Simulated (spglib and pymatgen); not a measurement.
```cif
data_Ca10Pb6
_chemical_formula_sum 'Ca10 Pb6'
_space_group_name_H-M_alt 'P63/mcm'
_space_group_IT_number 193
_space_group_name_Hall '-P 6c 2'
_cell_length_a 9.42514
_cell_length_b 9.42514
_cell_length_c 6.92774
_cell_angle_alpha 90.000
_cell_angle_beta 90.000
_cell_angle_gamma 120.000
loop_
_atom_site_label
_atom_site_type_symbol
_atom_site_symmetry_multiplicity
_atom_site_Wyckoff_symbol
_atom_site_fract_x
_atom_site_fract_y
_atom_site_fract_z
_atom_site_occupancy
Ca1 Ca 4 d 0.33333 0.66667 0.00000 1
Ca2 Ca 6 g 0.27216 0.27216 0.75000 1
Pb1 Pb 6 g 0.38456 0.38456 0.25000 1
```

Task: Do the factor-group analysis of the Γ-point phonons.

Result: Point group 6/mmm, 16 atoms in the primitive cell, 48 modes. Γ = 2A1g + 3A2g + B1g + 2B2g + 3E1g + 5E2g + 3A2u + 3B1u + 2B2u + 5E1u + 3E2u. Acoustic: A2u + E1u. IR active: 2A2u + 4E1u. Raman active: 2A1g + 3E1g + 5E2g. Silent: 3A2g + B1g + 2B2g + 3B1u + 2B2u + 3E2u. (Labels as in phonopy's character tables, standard setting.)

Task: State what symmetry allows for the dielectric, piezoelectric and elastic tensors.

Result: Point group: 6/mmm
Centre of inversion: yes
Chiral (Sohncke) group: no
Spontaneous polarisation: forbidden
Dielectric tensor: 2 independent; non-zero ε11, ε22, ε33
Piezoelectric tensor: all zero
Elastic tensor: 5 independent; non-zero C11, C12, C13, C22, C23, C33, C44, C55, C66

(Cartesian frame: a along x, b in the xy plane; Voigt indices.)

Coordinates from mp-1182146 of the Materials Project (computed, not measured). (spglib and pymatgen; tolerance 0.01 Å.)
